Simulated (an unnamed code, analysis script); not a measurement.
Records of electronic-structure calculations.

```
! title: MnO (Manganosite): magnetic anisotropy by several levels
! method: PBEsol with U = 2 eV on Mn d (ortho-atomic projectors), PAW set soft_1 (files made for PBE); spinors with self-consistent spin–orbit coupling, one run a direction (and 2 further levels or steps)
! program: the unnamed code and analysis script 1
! settings of one run: cutoff 420 eV, 6×6×6 k-mesh, Fermi-Dirac occupations, smearing width 0.02 eV, starting moments 4.23 0 μB
! notes: The program’s warnings: filled band counts differ across k points. All of this holds for the ferromagnetic order, the only one run; whether the real compound orders so, or at all, is not tested, and the easy axis hangs on it.
! easy direction among those tried, spin–orbit part: not resolved
! hardest less easiest direction, mesh 6x6x6: 0 meV a cell of 2 atoms
! orbital moment of Mn no. 1 along its axis, moments [001]: 0.002 μB
CELL_PARAMETERS angstrom
0.00000 2.22300 2.22300
2.22300 0.00000 2.22300
2.22300 2.22300 0.00000
ATOMIC_POSITIONS crystal
Mn 0.00000 0.00000 0.00000
O 0.50000 0.50000 0.50000
```

Measured cost of this study's runs, whether or not they are used above (unnamed code, SCF, MnO, 2 atoms, cutoff 420 eV), on shared hosts:

| level | k-mesh | hardware | runs | wall time |
| --- | --- | --- | --- | --- |
| PBEsol+U, spin-polarised | 6×6×6 | 2 threads of Arm Neoverse V1 | 1 | 1.5 s |
| PBEsol+U, spin-orbit | 4×4×4 | 1 thread of Arm Neoverse V1 | 3 | 8 to 9.7 s each |
| PBEsol+U, spin-orbit | 6×6×6 | 1 thread of Arm Neoverse V1 | 3 | 13 to 18 s each |

[Logs and program files are shortened in this print: banners, set-up blocks, solver, clock and traceback lines can be left out without a mark of their own.]

[Logs are printed without paths, hosts, clocks, repeated set-up lines and the standing remarks that a program may print on its own settings, such as how far it seeks lower states.]

[Hosts, paths, dates, database ids (printed as entryN), source tags and the programs' standing remarks are cut or masked in the printed files.]
